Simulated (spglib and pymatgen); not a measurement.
Space group R-3m, hexagonal axes (No. 166); a = b = 4.001 Å, c = 19.903 Å, α = β = 90.00°, γ = 120.00°

| atom | site | symmetry | x | y | z |
|---|---|---|---|---|---|
| Pr | 6c | 3m | 0.0000 | 0.0000 | 0.2421 |
| O | 6c | 3m | 0.0000 | 0.0000 | 0.1217 |
| F | 6c | 3m | 0.0000 | 0.0000 | 0.3699 |

Question: What layers does a cut along (001) meet, and what is the surface unit cell?

Answer: Surface mesh 4.001 Å × 4.001 Å, angle 120.0°, area 13.86 Å². The stacking repeats (up to a lateral shift) every 6.634 Å. Layers (atoms within 0.1 Å grouped), per mesh:

| layer | height (Å) | atoms | gap to next (Å) |
|---|---|---|---|
| 1 | 0.00 | O | 0.61 |
| 2 | 0.61 | Pr | 1.09 |
| 3 | 1.69 | F | 1.46 |
| 4 | 3.15 | F | 1.09 |
| 5 | 4.24 | Pr | 0.61 |
| 6 | 4.85 | O | 1.79 |

Structure: Materials Project mp-769173, relaxed with DFT. Worked out with spglib and pymatgen to 0.01 Å.
